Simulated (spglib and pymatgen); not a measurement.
Hg$_{2}$AsF$_{6}$: one structure

Hg2AsF6: monoclinic, a = 5.3685 Å, b = 11.3513 Å, c = 9.9651 Å, α = 90.00°, β = 90.83°, γ = 90.00°.

Compute d for (3 2 -2) and (-2 -1 3) and their interplanar angle.

d(3 2 -2) = 1.621 Å, d(-2 -1 3) = 2.067 Å, angle between normals 160.2°; both lie in the zone [4 -5 1].

Give the spacings of the planes (023) and (103) and the angle between them.

d(023) = 2.867 Å, d(103) = 2.806 Å, angle between normals 42.6°; both lie in the zone [6 3 -2].

Give the spacings of the planes (2 1 -1) and (-1 3 2) and the angle between them.

d(2 1 -1) = 2.535 Å, d(-1 3 2) = 2.637 Å, angle between normals 115.7°; both lie in the zone [5 -3 7].

Structure: Materials Project mp-540925, relaxed with DFT. (spglib and pymatgen; tolerance 0.01 Å.)
